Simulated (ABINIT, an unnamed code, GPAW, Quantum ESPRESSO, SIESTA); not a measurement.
## LiMg6Mo (P1, 8 atoms in the cell) computed with different codes at matched settings

Self-consistent single point.

```
LiMg6Mo
1.0
    4.92169     0.00000     0.00000
    0.00000     3.05482     5.33328
    0.00000    -3.05482     5.33328
Li Mg Mo
1 6 1
Direct
  0.00598   0.91746   0.92647
  0.03539   0.88034   0.41510
  0.99282   0.44879   0.90405
  0.00995   0.40273   0.44797
  0.48738   0.57180   0.07450
  0.50240   0.07744   0.57974
  0.49885   0.09563   0.06500
  0.46723   0.60581   0.58716
```

All programs got the same cell, k-point mesh and kind of occupations (in the unnamed code's words: kpoints.mp_grid.grid = 3 3 3; scf.occupations.method = fermi_dirac; scf.occupations.width = 0.05 eV); potentials, basis and cutoffs are each program's usual ones.

| code | model | pressure (GPa) | largest force (eV/Å) | cutoff |
|---|---|---|---|---|
| Quantum ESPRESSO | PBEsol, PseudoDojo standard norm-conserving (PBESOL) pseudopotentials | 0.14 | 1.735 | 85 Ry |
| ABINIT | PBEsol, norm-conserving pseudopotentials (PseudoDojo nc-sr-04 PBEsol standard) | 0.13 | 1.735 | 42 Ha |
| unnamed code | PBEsol, PAW files made with PBE | 0.08 | 1.728 | 420 eV |
| SIESTA | GGA PBEsol, numerical atomic orbitals DZP, PseudoDojo PBEsol standard norm-conserving potentials (rewritten from UPF to PSML) | 1.92 | 1.938 | grid 350 Ry |
| GPAW | PBEsol, GPAW PAW datasets PBEsol (made by gpaw-setup) | 0.15 | 1.736 | 800 eV |

Size of the force on each atom (eV/Å): Sizes of forces hide their directions.

| code | Li1 | Mg2 | Mg3 | Mg4 | Mg5 | Mg6 | Mg7 | Mo8 |
|---|---|---|---|---|---|---|---|---|
| Quantum ESPRESSO | 0.180 | 1.509 | 0.466 | 0.432 | 0.739 | 0.209 | 0.210 | 1.735 |
| ABINIT | 0.180 | 1.509 | 0.466 | 0.432 | 0.739 | 0.209 | 0.210 | 1.735 |
| unnamed code | 0.181 | 1.500 | 0.466 | 0.434 | 0.738 | 0.209 | 0.207 | 1.728 |
| SIESTA | 0.195 | 1.938 | 0.541 | 0.495 | 1.049 | 0.350 | 0.389 | 1.928 |
| GPAW | 0.181 | 1.511 | 0.465 | 0.433 | 0.741 | 0.211 | 0.208 | 1.736 |

The spread over the programs that give each value: pressure within 1.84 GPa; largest force within 0.210 eV/Å.

The starting cell comes from a database of computed structures (which also holds hypothetical and non-ambient phases and stackings), without a prior relaxation at this level. Its atoms were displaced at random from the sites of space group no. 38. On the unnamed code's run: Spin polarisation is off. In the base run, forces exceed 1 eV/Å. Without a gap this mesh is coarse (it stands for a supercell whose shortest vector is 15 Å).

Problem. Why do the programs differ, and what cannot be compared?

Solution. Differences of this kind can come from the potentials, where these differ, and from what each basis and cutoff leave unconverged. The valence holds different numbers of electrons (Quantum ESPRESSO 77, ABINIT 77, the unnamed code 77, SIESTA 77, GPAW 75). The zero of total energies and Fermi levels follows the potentials and each program's conventions, so they are not compared here. SIESTA uses small atom-centred bases, whose incompleteness enters pressures, forces and empty levels differently from a plane-wave cutoff. The unnamed code's pressure is given at a fixed set of plane waves, as the other plane-wave codes print theirs. In the pressure, SIESTA (by 1.79) lies more than 1 GPa from the median of the plane-wave programs. In the force vectors, SIESTA (by 0.456) lies more than 0.08 eV/Å from the median of the plane-wave programs.

The shared mesh is coarse (it stands for a supercell whose shortest vector is 15 Å), so the values are not converged in it.

Left out of this page: CP2K (unsound by tests on forces, stress, charge or solver warnings); FLEUR (stopped by limits of time or memory).

Keys are those of the unnamed code.
